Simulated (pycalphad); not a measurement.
An equivalent pycalphad script:

```python
from pycalphad import Database, equilibrium, calculate, variables as v
import numpy as np
db = Database('COST507.tdb')
comps = ['ZN', 'SN', 'VA']
phases = ['BCT_A5', 'HCP_ZN', 'LIQUID']
eq = equilibrium(db, comps, phases, {v.X('SN'): 0.0828, v.T: np.arange(850, 299, -25), v.P: 101325, v.N: 1}, output=['HM', 'SM'])
```

CALPHAD calculation (pycalphad, COST 507 light-alloy database (1999)), 1 atm. These are 1990s assessments: newer ones move some temperatures and phases. Amounts are mole fractions of atoms.

Results at three of the temperatures:

```
T = 450.00 K, P = 101325 Pa, N = 1 mol of atoms
G = -19959 J/mol, H = 4000 J/mol, S = 53.24 J/(mol K)  (SER reference)
chemical potentials (J/mol): Zn -19596, Sn -23979
phase             fraction      x(Zn)      x(Sn)
HCP_ZN              0.9170     0.9997     0.0003
BCT_A5              0.0830     0.0052     0.9948
```

```
T = 425.00 K, P = 101325 Pa, N = 1 mol of atoms
G = -18647 J/mol, H = 3323 J/mol, S = 51.69 J/(mol K)  (SER reference)
chemical potentials (J/mol): Zn -18306, Sn -22426
phase             fraction      x(Zn)      x(Sn)
HCP_ZN              0.9170     0.9998   0.000167
BCT_A5              0.0830     0.0045     0.9955
```

```
T = 400.00 K, P = 101325 Pa, N = 1 mol of atoms
G = -17375 J/mol, H = 2654 J/mol, S = 50.07 J/(mol K)  (SER reference)
chemical potentials (J/mol): Zn -17055, Sn -20916
phase             fraction      x(Zn)      x(Sn)
HCP_ZN              0.9170     0.9999   8.61e-05
BCT_A5              0.0830     0.0038     0.9962
```

Changes of the phase set, refined by bisection:

```tsv
T (K)	phases above	phases below
662.0	liquid	hcp (Zn) + liquid
471.7	hcp (Zn) + liquid	bct (Sn) + hcp (Zn)
```

HCP_ZN is hcp (Zn); BCT_A5 is bct (Sn).
